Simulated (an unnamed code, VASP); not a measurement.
# HfTeS (1T-HfSTe, 1 layer): VASP beside the unnamed code, part 2 of 2

One calculation is typed for both programs; each brings its own data sets. How far apart do they land? Of the first pair: The structure shown is the start of the unnamed-code relaxation below; VASP solves that cell, so the two are compared at the walk's first step.

VASP 6.6.1 and the unnamed code.

So far: Set-up; the unnamed code: relaxation, PBE; VASP: single point, PBE, start cell, pair 1.

## (3) VASP: single point, PBE, start cell, pair 1 (continued)

Level of this step: PBE; plane waves and PAW (Te, Hf_pv, S) (VASP).

Numbers of over 12 decimals in the logs are rounded to 6 here.

Parts of OUTCAR (step 3):

```text
ion  position               nearest neighbor table
   1  0.667  0.333  0.406-   2 2.98   2 2.98   2 2.98
   2  0.000  0.000  0.514-   3 2.64   3 2.64   3 2.64   1 2.98   1 2.98   1 2.98
   3  0.333  0.667  0.594-   2 2.64   2 2.64   2 2.64

  LATTYP: Found a hexagonal cell.
 ALAT       =     3.8050000000
 C/A-ratio  =     4.8565681997

 Subroutine GETGRP returns: Found  6 space group operations
 (whereof  6 operations were pure point group operations)

The static configuration has the point symmetry C_3v.

 Found     19 irreducible k-points:

   k-points           NKPTS =     19   k-points in BZ     NKDIM =     19   number of bands    NBANDS=     17

   dimension x,y,z NGX =    28 NGY =   28 NGZ =  126
   dimension x,y,z NGXF=    56 NGYF=   56 NGZF=  252

   ENCUT  =  400.0 eV  29.40 Ry    5.42 a.u.   6.20  6.20 30.13*2*pi/ulx,y,z

   NELECT =      22.0000    total number of electrons

 k-points in reciprocal lattice and weights: Automatic mesh
   0.00000000  0.00000000  0.00000000       0.007
   0.08333333  0.00000000  0.00000000       0.042
   0.16666667  0.00000000  0.00000000       0.042
   0.25000000  0.00000000  0.00000000       0.042
   0.33333333  0.00000000  0.00000000       0.042
   0.41666667  0.00000000  0.00000000       0.042
   0.50000000  0.00000000  0.00000000       0.021
   0.08333333  0.08333333  0.00000000       0.042
   0.16666667  0.08333333  0.00000000       0.083
[...]
0.33333333  0.25000000  0.00000000       0.083
   0.33333333  0.33333333  0.00000000       0.014

 dipolmoment           0.000000      0.000000      0.034767 electrons x Angstroem

 average (electrostatic) potential at core
       1 -95.5372       2 -45.3080       3 -93.1369

 E-fermi :  -1.4761

 k-point     1 :       0.0000    0.0000    0.0000
  band No.  band energies     occupation
    ...
      5     -12.9471      2.00000
      6      -6.3344      2.00000
      7      -4.4317      2.00000
      8      -4.4317      2.00000
      9      -3.5778      2.00000
     10      -1.2149      0.01071
     11      -1.2149      0.01071
     12      -0.4987      0.00000
     13      -0.4987      0.00000
     14      -0.3133      0.00000
    ...

 k-point     2 :       0.0833    0.0000    0.0000
  band No.  band energies     occupation
    ...
      7      -4.6595      2.00000
      8      -4.4201      2.00000
      9      -3.4241      2.00000
     10      -1.9012      1.99959
     11      -1.4958      1.19439
     12      -0.5138      0.00000
     13      -0.2012      0.00000
     14      -0.0498      0.00000
     15       1.9174      0.00000
     16       2.1438      0.00000
    ...

 k-point     3 :       0.1667    0.0000    0.0000
  band No.  band energies     occupation
    ...
      7      -5.0417      2.00000
      8      -4.3999      2.00000
      9      -3.3692      2.00000
     10      -2.8890      2.00000
     11      -1.8918      1.99951
     12      -0.7388      0.00000
     13       0.2131      0.00000
     14       0.2281      0.00000
     15       1.6768      0.00000
     16       2.2867      0.00000
    ...

  Total       -2.2404595     -2.2404599     -4.3387740      0.0000000      0.0000000      0.0000000
  in kB      -15.4925720    -15.4925752    -30.0022250      0.0000000      0.0000000      0.0000000
  external PRESSURE =     -20.3291241 kB  Pullay stress =       0.0000000 kB

  energy-cutoff  :      400.00
  volume of cell :      231.70
      direct lattice vectors                 reciprocal lattice vectors
     3.805000000  0.000000000  0.000000000     0.262812089  0.151734615  0.000000000
    -1.902500000  3.295227000  0.000000000     0.000000000  0.303469230  0.000000000
     0.000000000  0.000000000 18.479242000     0.000000000  0.000000000  0.054114774

 POSITION                                       TOTAL-FORCE (eV/Angst)
 -----------------------------------------------------------------------------------
      1.90250      1.09841      7.50000        -0.000000     -0.000000      1.020920
      0.00000      0.00000      9.50615         0.000000      0.000000      0.520791
     -0.00000      2.19682     10.97924         0.000000      0.000000     -1.541710
 -----------------------------------------------------------------------------------
    total drift:                               -0.000000     -0.000002     -0.000563

  FREE ENERGIE OF THE ION-ELECTRON SYSTEM (eV)
  ---------------------------------------------------
  free  energy   TOTEN  =       -20.5700841434 eV

  energy  without entropy=      -20.5621894307  energy(sigma->0) =      -20.56613679

 vacuum level on the upper side and lower side of the slab         3.638         3.136

 total charge
# of ion       s       p       d       tot
------------------------------------------
    1        1.382   1.995   0.030   3.407
    2        0.289   6.378   1.357   8.024
    3        1.343   2.361   0.000   3.704
--------------------------------------------------
tot          3.014  10.734   1.387  15.135

[... 3 further parts left out ...]
```

## (4) Differences

Known differences besides the potentials themselves: the data sets hold 48 valence electrons in the unnamed code (on its default PAW (the set named soft_2) files) and 22 in VASP; the cutoff is 420 eV in the unnamed code and 400 eV in VASP. Total energies have different zeros and are not compared.

Forces (eV/Å; atoms numbered as in POSCAR):

```csv
atom,"unnamed code x, y, z","VASP x, y, z"
Te1,"0.000, 0.000, 0.996","0.000, 0.000, 1.021"
Hf2,"0.000, 0.000, 0.493","0.000, 0.000, 0.521"
S3,"0.000, 0.000, -1.489","0.000, 0.000, -1.542"
```

The forces differ by 21 meV/Å r.m.s., which is 3.3 % of the r.m.s. force of 0.640 eV/Å (both taken over all components). Where the cell holds vacuum, a pressure given here is an average over it and none of the material.

## (5) the unnamed code: relaxation, PBE

This run makes the geometry at which the two programs are then compared.

The structure compared here is the end of the unnamed-code relaxation.

This is the run of step 2 again, met here at its other cell.

## (6) VASP: single point, PBE, cell relaxed in part, pair 2

The same cell, functional, mesh and smearing now go to VASP, with its own data sets.

Input file INCAR:

```
SYSTEM = HfTeS
PREC = Accurate
ENCUT = 500
EDIFF = 1E-06
NELM = 120
ISMEAR = -1
SIGMA = 0.05
LREAL = .FALSE.
ALGO = Normal
GGA = PE
NBANDS = 17
LASPH = .TRUE.
LORBIT = 11
LWAVE = .FALSE.
LCHARG = .FALSE.
ISIF = 2
LDIPOL = .TRUE.
IDIPOL = 3
DIPOL = 0.5 0.5 0.505
LVHAR = .TRUE.
GGA_COMPAT = .FALSE.
NELMDL = -8
```

Input file POSCAR:

```
HfTeS
1.0
    3.8078989075      0.0000000000      0.0000000000
   -1.9039494538      3.2977371889      0.0000000000
    0.0000000000      0.0000000000     18.4792423705
Te Hf S
1 1 1
Direct
    0.6666666667      0.3333333333      0.4128450257
    0.0000000000      0.0000000000      0.5158205953
    0.3333333333      0.6666666667      0.5857572399
```

Input file KPOINTS:

```
Automatic mesh
0
Gamma
12 12 1
0 0 0
```

Potentials, in the order of the species: Te, Hf_pv and S (PBE family, release 64).

Command:

```
$ mpirun -np 1 vasp_std
```

The program printed:

```text
[... set-up lines as in an earlier step ...]
 entering main loop
       N       E                     dE             d eps       ncg     rms          rms(c)
DAV:   1     0.916635835723E+02    0.91664E+02   -0.94751E+03   798   0.936E+02
DAV:   2    -0.119998528840E+02   -0.10366E+03   -0.10170E+03   845   0.167E+02
DAV:   3    -0.219970513744E+02   -0.99972E+01   -0.99405E+01   951   0.497E+01
DAV:   4    -0.222062276998E+02   -0.20918E+00   -0.20896E+00  1034   0.826E+00
[...]
DAV:  24    -0.207721896053E+02   -0.64558E-05   -0.36371E-07   716   0.151E-03    0.516E-04
DAV:  25    -0.207721909724E+02   -0.13671E-05   -0.55629E-08   672   0.650E-04    0.600E-04
DAV:  26    -0.207721916455E+02   -0.67303E-06   -0.37684E-08   664   0.485E-04
   1 F= -.20772192E+02 E0= -.20770036E+02  d E =-.431136E-02
```

OUTCAR, selected parts (step 6):

```text
  Total       -0.1825022     -0.1825022     -0.1333758      0.0000000      0.0000000      0.0000000
  in kB       -1.2600656     -1.2600656     -0.9208777      0.0000000      0.0000000      0.0000000
  external PRESSURE =      -1.1470030 kB  Pullay stress =       0.0000000 kB

 POSITION                                       TOTAL-FORCE (eV/Angst)
 -----------------------------------------------------------------------------------
      1.90395      1.09925      7.62906         0.000000      0.000000      0.027185
      0.00000      0.00000      9.53197         0.000000      0.000000      0.023930
     -0.00000      2.19849     10.82435        -0.000000      0.000000     -0.051115
 -----------------------------------------------------------------------------------
    total drift:                                0.000000     -0.000000     -0.000240

  FREE ENERGIE OF THE ION-ELECTRON SYSTEM (eV)
  ---------------------------------------------------
  free  energy   TOTEN  =       -20.7721916455 eV

  energy  without entropy=      -20.7678802849  energy(sigma->0) =      -20.77003597

[... 1 part as in an earlier step ...]

[... 2 further parts left out ...]
[key lines of the parts left out:]
E-fermi :  -1.3233
```

## (7) Comparison

What differs besides the data sets and the points named for the pairs above, as far as they apply: the data sets hold 48 valence electrons in the unnamed code (on its default PAW (the set named soft_2) files) and 22 in VASP; the cutoff is 420 eV in the unnamed code and 500 eV in VASP; the unnamed code's pressure holds a Pulay correction, VASP's none. Total energies have different zeros and are not compared.

Compared:

```csv
quantity,unnamed code,VASP,difference
pressure (GPa),0.00,-0.11,+0.11
"work function, lower of the two faces (eV)",4.64,4.65,-0.01
"work function, higher of the two faces (eV)",4.72,4.72,0.00
```

Forces (eV/Å; atoms numbered as in POSCAR):

```csv
atom,"unnamed code x, y, z","VASP x, y, z"
Te1,"0.000, 0.000, 0.002","0.000, 0.000, 0.027"
Hf2,"0.000, 0.000, -0.001","0.000, 0.000, 0.024"
S3,"0.000, 0.000, 0.000","0.000, 0.000, -0.051"
```

The forces differ by 21 meV/Å r.m.s., where the r.m.s. force is 0.001 eV/Å in the unnamed code and 0.021 eV/Å in VASP: the atoms lie near their places of rest in the unnamed code, so a percentage would say little (all taken over all components). Where the cell holds vacuum, a pressure given here is an average over it and none of the material.

## (8) Outcome

| Item | Value |
| --- | --- |
| r.m.s. force difference (single point, PBE, start cell, pair 1) | 3.3 % of the r.m.s. force |
| r.m.s. force difference (single point, PBE, cell relaxed in part, pair 2) | 21 meV/Å |

The r.m.s. force difference is 21 meV/Å (single point, PBE, cell relaxed in part, pair 2), beyond the 12 meV/Å picked in this series as the mark of a large difference. The data sets hold unlike numbers of valence electrons (48 in the unnamed code and 22 in VASP), so part of the differences may come from the potentials. What causes the difference of the single point, PBE, start cell, pair 1 pair stays open here. What causes the difference of the single point, PBE, cell relaxed in part, pair 2 pair stays open here. Such differences can come from data sets, numerical settings and the points named under the comparisons, not from the functional's error against experiment.

[Lines on the potential files, build, host, timing and source positions are cut from VASP's logs without a mark.]

[Logs are printed without paths, hosts, clocks, repeated set-up lines and the standing remarks that a program may print on its own settings, such as how far it seeks lower states.]

[Hosts, paths, dates, database ids (printed as entryN), source tags and the programs' standing remarks are cut or masked in the printed files.]

[VASP runs that did not converge can be left out without a line of their own.]
